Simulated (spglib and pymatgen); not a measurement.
Space group R3m, hexagonal axes (No. 160); a = 4.2253 Å, b = 4.2253 Å, c = 10.3558 Å, α = 90.00°, β = 90.00°, γ = 120.00°

| atom | site | symmetry | x | y | z |
|---|---|---|---|---|---|
| Pb | 3a | 3m | 0.0000 | 0.0000 | 0.9806 |
| S | 3a | 3m | 0.0000 | 0.0000 | 0.4750 |

### Question
List all atoms of the conventional cell.

### Answer
6 atoms, in fractional coordinates:

| atom | x | y | z |
|---|---|---|---|
| Pb | 0.0000 | 0.0000 | 0.9806 |
| Pb | 0.3333 | 0.6667 | 0.6473 |
| Pb | 0.6667 | 0.3333 | 0.3139 |
| S | 0.0000 | 0.0000 | 0.4750 |
| S | 0.3333 | 0.6667 | 0.1417 |
| S | 0.6667 | 0.3333 | 0.8083 |

Structure: Materials Project mp-1057015, relaxed with DFT. Worked out with spglib and pymatgen to 0.01 Å.
